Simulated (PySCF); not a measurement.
Gas-phase reaction: 3 (CH3)2S + 2 C3H3 (propargyl) → 3 CH3SH + 3 C3H4 (allene)

Computed with PySCF and rigid-rotor harmonic-oscillator thermochemistry at 1 bar. † marks an energy on the PBE0/def2-TZVP geometry and frequencies; other levels use their own. MP2 and CCSD(T) freeze the core. 6-31G* has spherical d functions here. Open shells (unrestricted): C3H3 (propargyl) (multiplicity 2); the rest are closed-shell singlets. MP2 isn't extrapolated to the basis-set limit; its ΔH°(298 K) is -137.4 kJ in def2-SVP and -133.6 kJ in def2-TZVPP. CCSD(T) isn't extrapolated to the basis-set limit; its ΔH°(298 K) is -107.8 kJ in def2-SVP and -95.2 kJ in def2-TZVPP. The harmonic model lacks anharmonicity and excited electronic states, which grow with temperature; levels with a mode under 35 cm⁻¹ are left out. Internal rotation in (CH3)2S, CH3SH is treated as a harmonic vibration of one conformer, which makes the entropy rough. Warning, large T1 diagnostic: C3H3 (propargyl) (CCSD(T)/def2-SVP†). Warning, spin contamination: C3H3 (propargyl) (CCSD(T)/def2-SVP†, HF/6-31G*, HF/def2-TZVP†, MP2/def2-SVP†).

ΔH° and ΔS° at 298 K: BLYP/def2-TZVP† -130 kJ, 130 J/K; CCSD(T)/def2-SVP† -108 kJ, 130 J/K; HF/6-31G* 53 kJ, 126 J/K; HF/def2-TZVP† 2 kJ, 130 J/K; M06-2X/def2-TZVP† -93 kJ, 130 J/K; MP2/def2-SVP† -137 kJ, 130 J/K.

With the heat capacities included, give log10 K (1 bar) at 1200, 1400, 1800, 2000, 2500 K from BLYP/def2-TZVP†, CCSD(T)/def2-SVP†, HF/6-31G*, HF/def2-TZVP†, M06-2X/def2-TZVP†, MP2/def2-SVP†.


```csv
T (K),BLYP/def2-TZVP†,CCSD(T)/def2-SVP†,HF/6-31G*,HF/def2-TZVP†,M06-2X/def2-TZVP†,MP2/def2-SVP†
1200,12.0,11.0,3.7,6.2,10.4,12.3
1400,11.1,10.3,3.9,6.2,9.7,11.4
1800,9.9,9.2,4.1,6.0,8.8,10.1
2000,9.4,8.8,4.2,6.0,8.5,9.6
2500,8.6,8.1,4.3,5.8,7.8,8.8
```
